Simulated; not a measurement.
Input (MP2/6-31G*):

Input for the program:
```yaml
crystal:
  periodic: [false, false, false]
  atoms:
    - {symbol: Si, position_ang: [-1.06488950, -0.03008857, 0.17411928]}
    - {symbol: Si, position_ang: [1.06488950, 0.03008857, -0.17411928]}
    - {symbol: H, position_ang: [-1.88454236, 1.15411193, -0.15952218]}
    - {symbol: H, position_ang: [-1.79365722, -1.30036191, -0.02782494]}
    - {symbol: H, position_ang: [1.88454236, -1.15411193, 0.15952218]}
    - {symbol: H, position_ang: [1.79365722, 1.30036191, 0.02782494]}
basis:
  gaussian:
    orbitals: 6-31G*
magnetization: {spin_polarized: false}
correlation: {method: mp2, electrons: outside_noble_gas}
relax: {f_tol: 0.003, max_steps: 120}
```

Output:

```
Functional definition: HF
these checks for a lower state are left out or cut short: cluster_reference
integrals: 0.01 GiB planned
483 factors; integrals over basis functions are off by at most 3.9e-4 eV
mean field: 0.08 GiB planned
mean field evaluation 1: about -15783.9150 eV, gradient 1.1e1 eV
mean field evaluation 2: about -15783.9261 eV, gradient 1.1e1 eV
mean field evaluation 4: about -15784.6722 eV, gradient 3.5e-1 eV
mean field evaluation 8: about -15784.6735 eV, gradient 9.2e-5 eV
mean field -15784.67346950 eV, -580.0760507682 hartree, gradient 6.0e-7 eV, S^2 0.000000; 0 other end points of the search recorded, 0 dependent functions left out; unrestricted orbitals would lower it
10 core orbitals not correlated
reference -15784.67346950 eV, -580.0760507682 hartree; 6, 6 occupied and 30, 30 virtual orbitals, 483 factors
densities: 0.06 GiB planned
second order -4.43709037 eV of doubles, -0.00000000 eV of singles
the calculation of the forces begins
relax step   1: F+E_penalty+E_count = -15789.11055987 eV  Δ(F+E_penalty+E_count) = +0.000e0 eV  max|allowed force component| = 9.879e-2 eV/Å  Δτ_max = 0.0000 Å  (32 SCF iters, accepted)
these checks for a lower state are left out or cut short: starts, cluster_reference, orbital_swaps, neighbouring_geometries, increment
integrals: 0.01 GiB planned
483 factors; integrals over basis functions are off by at most 4.0e-4 eV
mean field: 0.08 GiB planned
mean field evaluation 16: about -15784.6695 eV, gradient 1.1e-1 eV
mean field -15784.66955786 eV, -580.0759070180 hartree, gradient 7.9e-7 eV, S^2 0.000000; 0 other end points of the search recorded, 0 dependent functions left out; unrestricted orbitals would lower it
10 core orbitals not correlated
reference -15784.66955786 eV, -580.0759070180 hartree; 6, 6 occupied and 30, 30 virtual orbitals, 483 factors
densities: 0.06 GiB planned
second order -4.44235338 eV of doubles, -0.00000000 eV of singles
the calculation of the forces begins
relax step   2: F+E_penalty+E_count = -15789.11191124 eV  Δ(F+E_penalty+E_count) = -1.351e-3 eV  max|allowed force component| = 1.876e-2 eV/Å  Δτ_max = 0.0073 Å  (29 SCF iters, accepted)
these checks for a lower state are left out or cut short: starts, cluster_reference, orbital_swaps, neighbouring_geometries, increment
integrals: 0.01 GiB planned
483 factors; integrals over basis functions are off by at most 4.0e-4 eV
mean field: 0.08 GiB planned
mean field -15784.66909636 eV, -580.0758900584 hartree, gradient 9.2e-7 eV, S^2 0.000000; 0 other end points of the search recorded, 0 dependent functions left out; unrestricted orbitals would lower it
10 core orbitals not correlated
reference -15784.66909636 eV, -580.0758900584 hartree; 6, 6 occupied and 30, 30 virtual orbitals, 483 factors
densities: 0.06 GiB planned
second order -4.44286541 eV of doubles, -0.00000000 eV of singles
the calculation of the forces begins
mean field evaluation 32: about -15784.6691 eV, gradient 9.2e-7 eV
relax step   3: F+E_penalty+E_count = -15789.11196177 eV  Δ(F+E_penalty+E_count) = -5.053e-5 eV  max|allowed force component| = 7.340e-3 eV/Å  Δτ_max = 0.0017 Å  (25 SCF iters, accepted)
these checks for a lower state are left out or cut short: starts, cluster_reference, orbital_swaps, neighbouring_geometries, increment
integrals: 0.01 GiB planned
483 factors; integrals over basis functions are off by at most 4.0e-4 eV
mean field: 0.08 GiB planned
mean field -15784.66832317 eV, -580.0758616441 hartree, gradient 2.1e-6 eV, S^2 0.000000; 0 other end points of the search recorded, 0 dependent functions left out; unrestricted orbitals would lower it
10 core orbitals not correlated
reference -15784.66832317 eV, -580.0758616441 hartree; 6, 6 occupied and 30, 30 virtual orbitals, 483 factors
densities: 0.06 GiB planned
second order -4.44365754 eV of doubles, -0.00000000 eV of singles
the calculation of the forces begins
relax step   4: F+E_penalty+E_count = -15789.11198071 eV  Δ(F+E_penalty+E_count) = -1.893e-5 eV  max|allowed force component| = 6.819e-3 eV/Å  Δτ_max = 0.0018 Å  (24 SCF iters, accepted)
these checks for a lower state are left out or cut short: starts, cluster_reference, orbital_swaps, neighbouring_geometries, increment
integrals: 0.01 GiB planned
483 factors; integrals over basis functions are off by at most 4.0e-4 eV
mean field: 0.08 GiB planned
mean field -15784.66801933 eV, -580.0758504780 hartree, gradient 1.5e-6 eV, S^2 0.000000; 0 other end points of the search recorded, 0 dependent functions left out; unrestricted orbitals would lower it
10 core orbitals not correlated
reference -15784.66801933 eV, -580.0758504780 hartree; 6, 6 occupied and 30, 30 virtual orbitals, 483 factors
densities: 0.06 GiB planned
second order -4.44396506 eV of doubles, -0.00000000 eV of singles
the calculation of the forces begins
relax step   5: F+E_penalty+E_count = -15789.11198438 eV  Δ(F+E_penalty+E_count) = -3.677e-6 eV  max|allowed force component| = 1.935e-3 eV/Å  Δτ_max = 0.0009 Å  (24 SCF iters, accepted)
these checks for a lower state are left out or cut short: cluster_reference
integrals: 0.01 GiB planned
483 factors; integrals over basis functions are off by at most 4.0e-4 eV
mean field: 0.08 GiB planned
mean field -15784.66801933 eV, -580.0758504780 hartree, gradient 1.5e-6 eV, S^2 0.000000; 1 other end points of the search recorded, 0 dependent functions left out; unrestricted orbitals would lower it
10 core orbitals not correlated
reference -15784.66801933 eV, -580.0758504780 hartree; 6, 6 occupied and 30, 30 virtual orbitals, 483 factors
densities: 0.06 GiB planned
second order -4.44396506 eV of doubles, -0.00000000 eV of singles
the calculation of the forces begins
mean field evaluation 64: about -15784.6680 eV, gradient 1.5e-6 eV
Total energy: -15789.11198438 eV, -580.2391631816 hartree
Atom 0 at    -1.068745    -0.030086     0.176831 Å, force    -0.001935    -0.000071     0.000013 eV/Å
Atom 1 at     1.068745     0.030086    -0.176831 Å, force     0.001935     0.000071    -0.000013 eV/Å
Atom 2 at    -1.884883     1.160314    -0.160441 Å, force     0.000542    -0.000578     0.000149 eV/Å
Atom 3 at    -1.793536    -1.306635    -0.028075 Å, force     0.000497     0.000629     0.000084 eV/Å
Atom 4 at     1.884883    -1.160314     0.160441 Å, force    -0.000542     0.000578    -0.000149 eV/Å
Atom 5 at     1.793536     1.306635     0.028075 Å, force    -0.000497    -0.000629    -0.000084 eV/Å
Dipole moment:    -0.000000     0.000000     0.000000 e Å
Checks for a lower state left out: cluster_reference
```

The geometry given is a B3LYP-D3(BJ)/def2-TZVP minimum.
